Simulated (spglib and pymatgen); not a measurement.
# Rb2CoSe2 in Ibam

```cif
data_Co4Rb8Se8
_chemical_formula_sum 'Rb8 Co4 Se8'
_space_group_name_H-M_alt 'Ibam'
_space_group_IT_number 72
_space_group_name_Hall '-I 2 2c'
_cell_length_a 7.22802
_cell_length_b 13.77955
_cell_length_c 6.54897
_cell_angle_alpha 90.000
_cell_angle_beta 90.000
_cell_angle_gamma 90.000
loop_
_space_group_symop_operation_xyz
  'x, y, z'
  '-x, -y, -z'
  '-x, -y, z'
  'x, y, -z'
  'x, -y, -z+1/2'
  '-x, y, z+1/2'
  '-x, y, -z+1/2'
  'x, -y, z+1/2'
  'x+1/2, y+1/2, z+1/2'
  '-x+1/2, -y+1/2, -z+1/2'
  '-x+1/2, -y+1/2, z+1/2'
  'x+1/2, y+1/2, -z+1/2'
  'x+1/2, -y+1/2, -z'
  '-x+1/2, y+1/2, z'
  '-x+1/2, y+1/2, -z'
  'x+1/2, -y+1/2, z'
loop_
_atom_site_label
_atom_site_type_symbol
_atom_site_symmetry_multiplicity
_atom_site_Wyckoff_symbol
_atom_site_fract_x
_atom_site_fract_y
_atom_site_fract_z
_atom_site_occupancy
Rb1 Rb 8 j 0.32749 0.14525 0.00000 1
Co1 Co 4 a 0.00000 0.00000 0.25000 1
Se1 Se 8 j 0.32670 0.40353 0.00000 1
```

**Question.** Do the factor-group analysis of the Γ-point phonons.

**Answer.** Point group mmm, 10 atoms in the primitive cell, 30 modes. Γ = 4Ag + 5B1g + 3B2g + 3B3g + 2Au + 3B1u + 5B2u + 5B3u. Acoustic: B1u + B2u + B3u. IR active: 2B1u + 4B2u + 4B3u. Raman active: 4Ag + 5B1g + 3B2g + 3B3g. Silent: 2Au. (Labels as in phonopy's character tables, standard setting.)

**Question.** Which tensor components does the point group allow?

**Answer.** 
- Point group: mmm
- Centre of inversion: yes
- Chiral (Sohncke) group: no
- Spontaneous polarisation: forbidden
- Dielectric tensor: 3 independent; non-zero ε11, ε22, ε33
- Piezoelectric tensor: all zero
- Elastic tensor: 9 independent; non-zero C11, C12, C13, C22, C23, C33, C44, C55, C66

(Cartesian frame: a along x, b in the xy plane; Voigt indices.)

Coordinates from mp-8769 of the Materials Project (computed, not measured). Worked out with spglib and pymatgen to 0.01 Å.
